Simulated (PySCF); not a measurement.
Gas-phase reaction: Ga2F6 + 4 NH3 ⇌ 2 GaH3.NH3 + 3 F2 + N2

Energies from PySCF, thermal terms from the rigid-rotor harmonic-oscillator model, ideal gas at 1 bar. † marks an energy on the PBE0/def2-TZVP geometry and frequencies; other levels use their own. MP2 freezes the core. 6-31G* has spherical d functions here. All species are closed-shell singlets. B3LYP is the form with VWN-RPA correlation. Ga: all electrons, no relativistic terms. Adducts (GaH3.NH3) have no counterpoise correction, and HF, PBE, BLYP, B3LYP and PBE0 lack dispersion. Ga2F6, GaH3.NH3: computed as isolated molecules; such fragments, hydroxides, amides, oligomers or adducts are transient or little studied in the gas. MP2 isn't extrapolated to the basis-set limit; its ΔH°(298 K) is 2184.7 kJ in def2-SVP and 2250.8 kJ in def2-TZVPP. The harmonic model lacks anharmonicity and excited electronic states, which grow with temperature; levels with a mode under 35 cm⁻¹ are left out. Soft modes under 120 cm⁻¹ make the harmonic entropy rough for Ga2F6, GaH3.NH3.

ΔH° and ΔS° at 298 K: B3LYP/6-31G* 2006 kJ, 170 J/K; BLYP/def2-TZVP† 1989 kJ, 166 J/K; HF/def2-TZVP† 2252 kJ, 166 J/K; MP2/def2-SVP† 2185 kJ, 166 J/K; PBE/def2-SVP 1973 kJ, 164 J/K.

Task: With the heat capacities included, give log10 K (1 bar) at 500, 1000, 1400, 1800, 2500 K from B3LYP/6-31G*, BLYP/def2-TZVP†, HF/def2-TZVP†, MP2/def2-SVP†, PBE/def2-SVP.

Result: 
```tsv
T (K)	B3LYP/6-31G*	BLYP/def2-TZVP†	HF/def2-TZVP†	MP2/def2-SVP†	PBE/def2-SVP
500	-200.6	-199.1	-226.6	-219.6	-197.5
1000	-95.7	-95.1	-108.9	-105.3	-94.3
1400	-65.6	-65.3	-75.1	-72.6	-64.7
1800	-48.7	-48.6	-56.2	-54.3	-48.1
2500	-32.2	-32.2	-37.7	-36.3	-31.9
```
